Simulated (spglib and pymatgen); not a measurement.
Space group Pm-3m (No. 221); a = b = c = 4.907 Å, α = β = γ = 90.00°

| atom | site | symmetry | x | y | z |
|---|---|---|---|---|---|
| Pm | 3c | 4/mm.m | 0.0000 | 0.5000 | 0.5000 |
| Sn | 1a | m-3m | 0.0000 | 0.0000 | 0.0000 |

Task: What layers does a cut along (111) meet, and what is the surface unit cell?

Result: Surface mesh 6.940 Å × 6.940 Å, angle 120.0°, area 41.71 Å². The stacking repeats (up to a lateral shift) every 2.833 Å. Layers (atoms within 0.1 Å grouped), per mesh:

| layer | height (Å) | atoms | gap to next (Å) |
|---|---|---|---|
| 1 | 0.00 | Sn Pm3 | 2.83 |

Coordinates from mp-867164 of the Materials Project (computed, not measured). Analysis: spglib and pymatgen, 0.01 Å.
